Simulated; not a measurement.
DFT, PBE, plane waves, the program's default PAW files: rutile SnO2, atoms displaced (Sn16O32), 48 atoms. Basis and mesh were picked for this test and aren't claimed converged.

```
Quantity                                                Result
-----------------------------  -------------------------------
cell                           9.47, 9.47, 6.37 Å; 90, 90, 90°
distance to the nearest atom                    1.92 to 2.07 Å
task                                              single point
k mesh                                                   2×2×3
hamiltonian.xc                                             pbe
kind of files                                              paw
scf.occupations.method                                gaussian
scf.occupations.width                                  0.05 eV
output.forces                                             true
accuracy                                      medium (default)
basis.precision                                 auto (default)
basis.xc_grid                                      2 (default)
scf.eigensolver.kind                            auto (default)
scf.mixing.algorithm                            auto (default)
scf.mixing.preconditioner                       auto (default)
scf.convergence.dr2_threshold             5.7193e-07 (default)
scf.lower_state_search                         light (default)
k-points after symmetry                                      8
bands at the start                                         256
electrons                                                  416
plane waves at Γ                                         11173
cutoff (eV)                                                420
FFT grid                                              64×64×45
symmetry operations                                          1
```

Machine: one whole node, Arm Neoverse V2, 96 cores on 1 socket, no SMT, 1 L3 cache group.

Times are wall-clock medians of two to five runs, from launch to exit, with nothing else on the machine. Processes are pinned to neighbouring cores unless said otherwise. The build: release build for Arm (Neoverse V2), one process with threads; another build can shift the numbers. Scratch files lie in a memory file system.

All on 32 threads. The candidates, on 32 cores each, agree within 1.0 meV/atom in energy, 10 meV/Å in forces (largest component):
A. --max-ram 6570MiB
B. --max-ram 12010MiB
C. --max-ram 2660MiB
D. --max-ram 8880MiB
E. --max-ram 200GiB
F. --max-ram 3600MiB

Problem. Which choice gives the shortest wall time?

Solution. E and D and B, at 4.7 s to 4.8 s, level within 8 % or the scatter of repeats. At the other end C takes 1.6× as long.

```
candidate  wall time            repeats  SCF iterations
---------  ---------  -----------------  --------------
E              4.7 s  3 runs within 1 %               7
D              4.7 s  3 runs within 1 %               7
B              4.8 s  3 runs within 1 %               7
A              5.1 s  3 runs within 2 %               7
F              6.5 s  3 runs within 2 %               7
C              7.7 s  3 runs within 1 %               7
```

From the slowest to the fastest: The largest move is in band solves (diag): 5.9 s to 3.8 s. The plan models 2.6 GiB in the first run and 7.3 GiB in the second, and the runs differ in these notices: gemm_arenas_ram_narrowed, single_precision_ram_shed, slots_ram_shed, subspace_factor_ram_capped. As resolved by the program: eigensolver slots 1 against 7. In the fastest run the program took: scf.mixing.algorithm MSR1, scf.mixing.preconditioner Resta, scf.eigensolver.kind band_cg, --slots 7, --kpoint-pools 1.

Keys are those of the program.
